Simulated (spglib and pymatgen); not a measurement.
## CdS$_{2}$: a form to analyse

```yaml
crystal:
  lattice:
    - [6.35345, 0.00000, 0.00000]
    - [0.00000, 6.35345, 0.00000]
    - [0.00000, 0.00000, 6.35345]
  atoms:
    - { symbol: Cd, position: [0.50000, 0.50000, 0.00000] }
    - { symbol: Cd, position: [0.00000, 0.50000, 0.50000] }
    - { symbol: Cd, position: [0.00000, 0.00000, 0.00000] }
    - { symbol: Cd, position: [0.50000, 0.00000, 0.50000] }
    - { symbol: S, position: [0.09419, 0.90581, 0.40581] }
    - { symbol: S, position: [0.90581, 0.09419, 0.59419] }
    - { symbol: S, position: [0.40581, 0.09419, 0.90581] }
    - { symbol: S, position: [0.59419, 0.90581, 0.09419] }
    - { symbol: S, position: [0.59419, 0.59419, 0.59419] }
    - { symbol: S, position: [0.40581, 0.40581, 0.40581] }
    - { symbol: S, position: [0.90581, 0.40581, 0.09419] }
    - { symbol: S, position: [0.09419, 0.59419, 0.90581] }
```

Task: Give it as an XYZ file.

Result: 
```xyz
12
Lattice="6.3534 0.0000 0.0000 0.0000 6.3534 0.0000 0.0000 0.0000 6.3534" Properties=species:S:1:pos:R:3 pbc="T T T"
Cd     3.1767     3.1767     0.0000
Cd     0.0000     3.1767     3.1767
Cd     0.0000     0.0000     0.0000
Cd     3.1767     0.0000     3.1767
S      0.5984     5.7550     2.5783
S      5.7550     0.5984     3.7752
S      2.5783     0.5984     5.7550
S      3.7752     5.7550     0.5984
S      3.7752     3.7752     3.7752
S      2.5783     2.5783     2.5783
S      5.7550     2.5783     0.5984
S      0.5984     3.7752     5.7550
```

Coordinates from mp-1095440 of the Materials Project (computed, not measured). Analysis: spglib and pymatgen, 0.01 Å.
